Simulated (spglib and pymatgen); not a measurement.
**HfCo in Pm-3m**

Space group Pm-3m (No. 221); a = b = c = 3.163 Å, α = β = γ = 90.00°

```tsv
atom	site	symmetry	x	y	z
Hf	1a	m-3m	0.0000	0.0000	0.0000
Co	1b	m-3m	0.5000	0.5000	0.5000
```

In a 2×2×2 supercell of the conventional cell, repeated periodically, the Co atom at (0.5000, 0.5000, 0.5000) of the first cell is replaced by Sc; no atom relaxes.

Task: Give the symmetry of the changed crystal and its independent sites.

Result: Cubic, point group m-3m (order 48, from 48), Pearson symbol cP16. (No energy is implied.) Sites in one of the equivalent settings:

Space group Pm-3m (No. 221); a = b = c = 6.3263 Å, α = β = γ = 90.00°

| atom | site | symmetry | x | y | z |
|---|---|---|---|---|---|
| Hf | 8g | .3m | 0.2500 | 0.2500 | 0.2500 |
| Sc | 1a | m-3m | 0.0000 | 0.0000 | 0.0000 |
| Co | 3d | 4/mm.m | 0.0000 | 0.0000 | 0.5000 |
| Co | 3c | 4/mm.m | 0.0000 | 0.5000 | 0.5000 |
| Co | 1b | m-3m | 0.5000 | 0.5000 | 0.5000 |

Coordinates from mp-2027 of the Materials Project (computed, not measured). By spglib and pymatgen, symprec 0.01 Å.
